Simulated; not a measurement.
Cartesian coordinates (Å):
```xyz
119

B     -0.0002     0.0009     0.0020
Si    -1.1915    -1.1925     1.1966
Si    -1.1952     1.1922    -1.1907
Si     1.1923    -1.1925    -1.1914
Si     1.1930     1.1955     1.1933
Si    -2.6518    -2.6541     0.0320
Si    -2.6567     0.0255    -2.6495
Si    -2.6509    -0.0259     2.6578
Si    -2.6554     2.6526    -0.0247
Si     0.0259    -2.6526    -2.6515
Si    -0.0247    -2.6517     2.6576
Si    -0.0308     2.6517    -2.6528
Si     0.0276     2.6562     2.6539
Si     2.6524    -2.6527    -0.0250
Si     2.6526    -0.0272    -2.6523
Si     2.6549     0.0305     2.6531
Si     2.6522     2.6555     0.0249
Si    -4.0513    -1.3581    -1.3498
Si    -4.0505     1.3550     1.3606
Si    -1.3547    -4.0505    -1.3522
Si    -1.3586    -1.3555    -4.0482
Si    -1.3527     1.3584     4.0536
Si    -1.3577     4.0513     1.3563
Si     1.3567    -4.0501     1.3595
Si     1.3592    -1.3521     4.0525
Si     1.3539     1.3551    -4.0490
Si     1.3520     4.0512    -1.3578
Si     4.0508    -1.3543     1.3559
Si     4.0505     1.3565    -1.3561
Si    -5.4167     0.0039     0.0002
Si    -0.0020    -5.4163     0.0068
Si     0.0012    -0.0039    -5.4145
Si     0.0005    -0.0003     5.4193
Si     0.0047     5.4168     0.0069
Si     5.4168     0.0045     0.0032
Si    -4.0329    -4.0382     1.3626
Si    -4.0338    -1.3544     4.0422
Si    -4.0442     1.3531    -4.0304
Si    -4.0389     4.0361    -1.3532
Si    -1.3529    -4.0343     4.0434
Si    -1.3608     4.0316    -4.0382
Si     1.3542    -4.0362    -4.0353
Si     1.3577     4.0417     4.0347
Si     4.0347    -4.0368    -1.3539
Si     4.0354    -1.3564    -4.0363
Si     4.0395     1.3612     4.0340
Si     4.0356     4.0417     1.3518
Si    -5.4208    -2.8720     2.8779
Si    -5.4286     2.8793    -2.8739
Si    -2.8738    -5.4236     2.8856
Si    -2.8753    -2.8754     5.4301
Si    -2.8815     2.8678    -5.4219
Si    -2.8736     5.4215    -2.8717
Si     2.8718    -5.4243    -2.8720
Si     2.8767    -2.8786    -5.4229
Si     2.8755     2.8778     5.4222
Si     2.8803     5.4289     2.8766
Si     5.4222    -2.8747    -2.8724
Si     5.4244     2.8836     2.8732
H     -4.9097    -2.2408    -2.2306
H     -4.9084     2.2373     2.2423
H     -2.2376    -4.9093    -2.2324
H     -2.2399    -2.2385    -4.9059
H     -2.2348     2.2403     4.9116
H     -2.2390     4.9095     2.2386
H      2.2398    -4.9075     2.2409
H      2.2428    -2.2334     4.9094
H      2.2352     2.2377    -4.9070
H      2.2325     4.9092    -2.2410
H      4.9082    -2.2357     2.2390
H      4.9077     2.2384    -2.2389
H     -6.3091     0.8612    -0.8568
H     -6.3356    -0.8391     0.8432
H      0.8445    -6.3288    -0.8398
H     -0.8565    -6.3150     0.8598
H      0.8544    -0.8595    -6.3120
H     -0.8444     0.8421    -6.3284
H      0.8467     0.8462     6.3320
H     -0.8532    -0.8544     6.3177
H      0.8645     6.3048     0.8657
H     -0.8367     6.3401    -0.8331
H      6.3141     0.8589     0.8579
H      6.3307    -0.8402    -0.8435
H     -4.8797    -4.8844     0.4361
H     -4.8809    -0.4261     4.8863
H     -4.8908     0.4241    -4.8742
H     -4.8813     4.8849    -0.4250
H     -0.4242    -4.8787     4.8896
H     -0.4336     4.8762    -4.8858
H      0.4257    -4.8822    -4.8802
H      0.4304     4.8868     4.8818
H      4.8809    -4.8824    -0.4262
H      4.8822    -0.4284    -4.8808
H      4.8868     0.4343     4.8792
H      4.8811     4.8861     0.4225
H     -6.6314    -2.2418     2.2460
H     -5.9236    -3.8805     3.8884
H     -5.9116     3.8928    -3.8895
H     -6.6520     2.2626    -2.2531
H     -2.2516    -6.6440     2.2645
H     -3.8870    -5.9109     3.8992
H     -2.2534    -2.2522     6.6496
H     -3.8879    -3.8885     5.9196
H     -2.2542     2.2363    -6.6343
H     -3.8906     3.8794    -5.9218
H     -2.2376     6.6298    -2.2410
H     -3.8838     5.9274    -3.8791
H      3.8828    -5.9221    -3.8828
H      2.2434    -6.6378    -2.2438
H      3.8899    -3.8924    -5.9102
H      2.2552    -2.2575    -6.6437
H      3.8850     3.8880     5.9238
H      2.2457     2.2471     6.6337
H      3.8961     5.9106     3.8904
H      2.2613     6.6534     2.2605
H      6.6348    -2.2455    -2.2431
H      5.9219    -3.8859    -3.8819
H      5.9141     3.8964     3.8861
H      6.6438     2.2611     2.2505
```
Charge -1, spin multiplicity 1.

Give the HOMO–LUMO gap, LUMO, total energy and HOMO at the level PBE-D3(BJ)/def2-SVP run with an electronic-structure code.


The HOMO–LUMO gap is 3.08 eV and the LUMO is -0.50 eV. The total energy is -16839.1170 Ha and the HOMO is -3.58 eV.
